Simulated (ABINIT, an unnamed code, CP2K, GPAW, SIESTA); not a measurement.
# One structure in several programs: RbBr (Fm-3m, 2 atoms in the cell)

Band-structure calculation.

```yaml
crystal:
  lattice:
    - [0.00000, 3.42312, 3.42312]
    - [3.42312, 0.00000, 3.42312]
    - [3.42312, 3.42312, 0.00000]
  atoms:
    - { symbol: Rb, position: [0.00000, 0.00000, 0.00000] }
    - { symbol: Br, position: [0.50000, 0.50000, 0.50000] }
```

Shared settings, as the unnamed code writes them: kpoints.mp_grid.grid = 7 7 7; scf.occupations.method = fermi_dirac; scf.occupations.width = 0.05 eV. Potentials and cutoffs stand in the table.

```json
[
 {"code": "ABINIT", "model": "PBE, norm-conserving pseudopotentials (PseudoDojo nc-sr-05 PBE standard)", "gap along the path (eV)": "4.37", "smallest direct gap (eV)": "4.37", "cutoff": "626 eV"},
 {"code": "GPAW", "model": "PBE, GPAW PAW datasets PBE (gpaw-data 1.0.1)", "gap along the path (eV)": "4.38", "smallest direct gap (eV)": "4.38", "cutoff": "550 eV"},
 {"code": "CP2K", "model": "PBE, GPW, DZVP-MOLOPT-SR-GTH basis, GTH-PBE potentials (GTH_POTENTIALS)", "gap along the path (eV)": "4.40", "smallest direct gap (eV)": "4.40", "cutoff": "grid 500 Ry"},
 {"code": "unnamed code", "model": "PBE, default PAW files", "gap along the path (eV)": "4.37", "smallest direct gap (eV)": "4.37", "cutoff": "420 eV"},
 {"code": "SIESTA", "model": "GGA PBE, numerical atomic orbitals TZP, PseudoDojo PBE standard norm-conserving potentials (rewritten from UPF to PSML)", "gap along the path (eV)": "4.27", "smallest direct gap (eV)": "4.27", "cutoff": "grid 350 Ry"}
]
```

The spread over the programs that give each value: gap along the path within 0.13 eV; smallest direct gap within 0.13 eV.

CP2K and SIESTA use small atom-centred bases, whose incompleteness enters pressures, forces and empty levels differently from a plane-wave cutoff.

The starting cell comes from a database of computed structures (which also holds hypothetical and non-ambient phases and stackings), without a prior relaxation at this level. Its lattice was rescaled by a random factor within 2.5 % of one.

Left out of this page: Quantum ESPRESSO, Elk and FLEUR (not drawn, or without a comparable value).

Keys are those of the unnamed code.
